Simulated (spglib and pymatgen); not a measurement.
Space group Pm-3m (No. 221); a = 3.1237 Å, b = 3.1237 Å, c = 3.1237 Å, α = 90.00°, β = 90.00°, γ = 90.00°

| atom | site | symmetry | x | y | z |
|---|---|---|---|---|---|
| Ti | 1b | m-3m | 0.5000 | 0.5000 | 0.5000 |
| Zn | 1a | m-3m | 0.0000 | 0.0000 | 0.0000 |

In a 2×2×2 supercell of the conventional cell, repeated periodically, the Zn atom at (0.0000, 0.0000, 0.0000) of the first cell is removed; no atom relaxes.

Which space group has the crystal after this change?

Cubic, point group m-3m (order 48, from 48), Pearson symbol cP15. (No energy is implied.) Sites in one of the equivalent settings:

Space group Pm-3m (No. 221); a = b = c = 6.2475 Å, α = β = γ = 90.00°

```csv
atom,site,symmetry,x,y,z
Ti,8g,.3m,0.2500,0.2500,0.2500
Zn,3d,4/mm.m,0.0000,0.0000,0.5000
Zn,3c,4/mm.m,0.0000,0.5000,0.5000
Zn,1b,m-3m,0.5000,0.5000,0.5000
```

Structure: Materials Project mp-1014230, relaxed with DFT. Analysis: spglib and pymatgen, 0.01 Å.
